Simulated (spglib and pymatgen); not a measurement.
Space group Pnma (No. 62); a = 13.485 Å, b = 7.872 Å, c = 6.300 Å, α = β = γ = 90.00°

```tsv
atom	site	symmetry	x	y	z
Dy	4a	-1	0.0000	0.0000	0.0000
Dy	4c	.m.	0.2663	0.2500	0.0058
Zn	4c	.m.	0.0920	0.2500	0.5894
S	4c	.m.	0.0902	0.2500	0.2269
S	4c	.m.	0.0690	0.7500	0.2581
S	8d	1	0.1682	0.0151	0.7550
```

Task: Generate every atomic position in the conventional cell.

Result: 28 atoms, in fractional coordinates:

| atom | x | y | z |
|---|---|---|---|
| Dy | 0.0000 | 0.0000 | 0.0000 |
| Dy | 0.0000 | 0.5000 | 0.0000 |
| Dy | 0.5000 | 0.0000 | 0.5000 |
| Dy | 0.5000 | 0.5000 | 0.5000 |
| Dy | 0.2337 | 0.7500 | 0.5058 |
| Dy | 0.2663 | 0.2500 | 0.0058 |
| Dy | 0.7337 | 0.7500 | 0.9942 |
| Dy | 0.7663 | 0.2500 | 0.4942 |
| Zn | 0.0920 | 0.2500 | 0.5894 |
| Zn | 0.4080 | 0.7500 | 0.0894 |
| Zn | 0.5920 | 0.2500 | 0.9106 |
| Zn | 0.9080 | 0.7500 | 0.4106 |
| S | 0.0902 | 0.2500 | 0.2269 |
| S | 0.4098 | 0.7500 | 0.7269 |
| S | 0.5902 | 0.2500 | 0.2731 |
| S | 0.9098 | 0.7500 | 0.7731 |
| S | 0.0690 | 0.7500 | 0.2581 |
| S | 0.4310 | 0.2500 | 0.7581 |
| S | 0.5690 | 0.7500 | 0.2419 |
| S | 0.9310 | 0.2500 | 0.7419 |
| S | 0.1682 | 0.0151 | 0.7550 |
| S | 0.1682 | 0.4849 | 0.7550 |
| S | 0.3318 | 0.5151 | 0.2550 |
| S | 0.3318 | 0.9849 | 0.2550 |
| S | 0.6682 | 0.0151 | 0.7450 |
| S | 0.6682 | 0.4849 | 0.7450 |
| S | 0.8318 | 0.5151 | 0.2450 |
| S | 0.8318 | 0.9849 | 0.2450 |

The structure is the DFT-relaxed one (GGA, GGA+U or r2SCAN) of Materials Project entry mp-1193407. (spglib and pymatgen; tolerance 0.01 Å.)
